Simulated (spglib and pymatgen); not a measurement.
```cif
data_Pm2Sm6
_chemical_formula_sum 'Pm2 Sm6'
_space_group_name_H-M_alt 'I4/mmm'
_space_group_IT_number 139
_space_group_name_Hall '-I 4 2'
_cell_length_a 5.14355
_cell_length_b 5.14355
_cell_length_c 10.29016
_cell_angle_alpha 90.000
_cell_angle_beta 90.000
_cell_angle_gamma 90.000
loop_
_atom_site_label
_atom_site_type_symbol
_atom_site_symmetry_multiplicity
_atom_site_Wyckoff_symbol
_atom_site_fract_x
_atom_site_fract_y
_atom_site_fract_z
_atom_site_occupancy
Pm1 Pm 2 a 0.00000 0.00000 0.00000 1
Sm1 Sm 4 d 0.00000 0.50000 0.25000 1
Sm2 Sm 2 b 0.00000 0.00000 0.50000 1
```

Problem. Compute the powder pattern for Cu Kα radiation (λ = 1.54184 Å).

Solution. Simulated powder pattern, Cu Kα, λ = 1.54184 Å (kinematic, ideal powder, no thermal factors, no anomalous dispersion; the 30 strongest lines at most, above 1 %, up to 2θ = 90°):

```csv
2θ (°),d (Å),I/Imax (%),hkl
30.09,2.970,100,(112)
34.88,2.573,17,(004)
34.89,2.572,34,(200)
50.16,1.819,24,(204)
50.17,1.819,12,(220)
59.60,1.551,14,(116)
59.61,1.551,28,(312)
62.55,1.485,12,(224)
73.65,1.286,1.9,(008)
73.67,1.286,3.8,(400)
81.57,1.180,12,(316)
81.58,1.180,5.9,(332)
84.15,1.150,5.5,(208)
84.17,1.150,5.5,(404)
84.18,1.150,5.5,(420)
```

The structure is the DFT-relaxed one (GGA, GGA+U or r2SCAN) of Materials Project entry mp-1186633. (spglib and pymatgen; tolerance 0.01 Å.)
